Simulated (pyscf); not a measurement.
Structures and frequencies: ωB97X-D3(BJ)/def2-SVP in PySCF.

Q: How much does it cost (ΔH, 298 K, ωB97M-D3(BJ)/def2-TZVP) to split H₃C–N(CH₃)–Sb(NH₂)–NH₂ at its N–Sb bond into H₃C–N•–CH₃ + H₂N–Sb•–NH₂?

A: N–Sb to H₃C–N•–CH₃ + H₂N–Sb•–NH₂: 53.8 kcal/mol. The 7 functionals that were run give +48.7 (r²SCAN) to +57.9 kcal/mol (ωB97X-D3(BJ)/def2-TZVP). H₃C–N•–CH₃ lies 10.2 kcal/mol over its isomer H₃C–CH•–NH₂ (electronic energy, ωB97M-D3(BJ)/def2-TZVP). Other isomers of H₂N–Sb•–NH₂ were not searched in full and may lie lower. Elements past Kr carry the def2 core potentials, without spin-orbit coupling.
